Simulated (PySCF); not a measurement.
Gas-phase reaction: 2 SO2 + 2 CO2 ⇌ 2 COS + 3 O2

Energies from PySCF (xtb for GFN2), thermal terms from the rigid-rotor harmonic-oscillator model, ideal gas at 1 bar. Table values come from the NASA 1993 polynomials. † marks an energy on the PBE0/def2-TZVP geometry and frequencies; other levels use their own. MP2 and CCSD(T) freeze the core. Open shells (unrestricted): O2 (multiplicity 3); the rest are closed-shell singlets. GFN2 has no spin-polarisation term. MP2 isn't extrapolated to the basis-set limit. CCSD(T) isn't extrapolated to the basis-set limit. Warning, large T1 diagnostic: COS, SO2 (CCSD(T)/def2-SVP†).

Levels: a) CCSD(T)/def2-SVP†; b) BLYP/def2-TZVP†; c) GFN2-xTB; d) MP2/def2-SVP†; e) PBE0/def2-QZVP†.

Task: Order the levels by the distance of their ΔH°(298 K) from the table for this reaction, closest first.

Result: e (-112 kJ), b (-138 kJ), d (-253 kJ), a (-326 kJ), c (+807 kJ)

The table gives 1104 kJ. The order holds for this reaction alone, and for the 1993 entries, some of which have been revised since.
